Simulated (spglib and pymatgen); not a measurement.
```yaml
crystal:
  lattice:
    - [10.47976, 0.00000, 0.00000]
    - [0.00000, 15.48089, 0.00000]
    - [0.00000, 0.00000, 3.65494]
  atoms:
    - { symbol: Si, position: [0.69838, 0.26617, 0.00000] }
    - { symbol: Si, position: [0.30162, 0.73383, 0.00000] }
    - { symbol: Si, position: [0.19838, 0.23383, 0.00000] }
    - { symbol: Si, position: [0.80162, 0.76617, 0.00000] }
    - { symbol: Si, position: [0.91588, 0.15569, 0.50000] }
    - { symbol: Si, position: [0.08412, 0.84431, 0.50000] }
    - { symbol: Si, position: [0.41588, 0.34431, 0.50000] }
    - { symbol: Si, position: [0.58412, 0.65569, 0.50000] }
    - { symbol: As, position: [0.61567, 0.11917, 0.00000] }
    - { symbol: As, position: [0.38433, 0.88083, 0.00000] }
    - { symbol: As, position: [0.11567, 0.38083, 0.00000] }
    - { symbol: As, position: [0.88433, 0.61917, 0.00000] }
    - { symbol: As, position: [0.74384, 0.05457, 0.50000] }
    - { symbol: As, position: [0.25616, 0.94543, 0.50000] }
    - { symbol: As, position: [0.24384, 0.44543, 0.50000] }
    - { symbol: As, position: [0.75616, 0.55457, 0.50000] }
    - { symbol: As, position: [0.54889, 0.38228, 0.00000] }
    - { symbol: As, position: [0.45111, 0.61772, 0.00000] }
    - { symbol: As, position: [0.04889, 0.11772, 0.00000] }
    - { symbol: As, position: [0.95111, 0.88228, 0.00000] }
    - { symbol: As, position: [0.83608, 0.29863, 0.50000] }
    - { symbol: As, position: [0.16392, 0.70137, 0.50000] }
    - { symbol: As, position: [0.33608, 0.20137, 0.50000] }
    - { symbol: As, position: [0.66392, 0.79863, 0.50000] }
```

Q: Give the reciprocal lattice vectors (with 2π) and the volume of the Brillouin zone.

A: rows in 1/Å:
```
0.5996  0.0000  0.0000
0.0000  0.4059  0.0000
0.0000  0.0000  1.7191
```

Zone volume 0.4183 Å⁻³.

Q: Reduce the Γ-centred 4×4×10 Monkhorst–Pack mesh by symmetry and time reversal: how many points are left?

A: 54 of 160.

Coordinates from mp-978553 of the Materials Project (computed, not measured). Analysis: spglib and pymatgen, 0.01 Å.
